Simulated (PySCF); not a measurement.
Al2(mu-NH2)2(OH)4 (Al2H8N2O4), SMILES [NH2][Al]([OH])[OH].[NH2][Al]([OH])[OH] (of the two monomers; the molecule is their bridged dimer), neutral, multiplicity 1.

Geometry: PBE0-D3(BJ)/def2-SVP. The isomer is the one that the SMILES or the coordinates give; other isomers of the formula were not compared. Other conformers were not sampled.

Calculation: r2SCAN/def2-SVP in PySCF.

The molecule is in vacuum.

Problem. Estimate the frontier levels, gap, dipole moment and polarisability. (The exact figures need the calculation; the answer reports its results.)

Solution. 
```
Item                                                                                                             Value
---------------------------------------------------------------------------------------------  -----------------------
highest occupied level                                                                                        -6.52 eV
lowest empty level                                                                                             0.26 eV
orbital gap                                                                                                    6.77 eV
dipole moment                                                                                                   0.00 D
quadrupole, principal values (traceless, Buckingham form, about the centre of nuclear charge)  -21.04, 7.27, 13.77 D·Å
mean static polarisability                                                                        59.6 bohr³ (8.84 Å³)
polarisability, principal values                                                                53.2, 59.0, 66.7 bohr³
```
